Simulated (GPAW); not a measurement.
A short convergence ladder for Zn (P-3m1, 2 atoms in the cell)

```
CELL_PARAMETERS angstrom
      1.33665    -2.31515     0.00000
      1.33665     2.31515     0.00000
      0.00000     0.00000     4.97475
ATOMIC_POSITIONS crystal
  Zn 0.33333 0.66667 0.26005
  Zn 0.66667 0.33333 0.75000
```

Base method: PBE, GPAW PAW datasets PBE (gpaw-data 1.0.1) (plane waves; GPAW 25.7.0).

Base settings: mode = pw; ecut = 800 eV; xc = PBE; kpts = 5 5 3; mesh shift (steps) = 0 0 0; occupations.name = methfessel-paxton; occupations.width = 0.1 eV; occupations.order = 0; nbands = -10; convergence.density = 1e-05 e/electron.

**The relaxed cell against the cutoff**

On Zn (P6_3/mmc, 2 atoms in the cell): atoms on their sites.

In this ladder: optimizer = BFGS; fmax = 0.05 eV/Å.

The mesh stays at the base's, so the ladder's end is converged at best in this setting alone.

Only quantities that move along the ladder and can be compared are tabulated.

```csv
ecut,relaxed volume (Å³/atom),relaxation steps
400 eV,14.399,8
480 eV,14.704,8
560 eV,14.757,7
680 eV,14.776,7
800 eV,14.772,7
960 eV,14.775,7
1200 eV,14.774,7
1600 eV,14.774,7
```

Coarsest ecut that holds the relaxed volume within 0.015 Å³/atom of the last step, with all finer ones: 680 eV; the step before is off by 0.017 Å³/atom.

At the lowest cutoff the cell relaxes to a volume 2.5 % smaller than at the highest.

On the base run: the starting cell has typed, rounded lattice constants, without a prior relaxation at this level. Its lattice was rescaled by up to half a per cent. One atom was moved a little off its site on purpose. Without a gap this mesh is coarse (it stands for a supercell whose shortest vector is 13 Å).
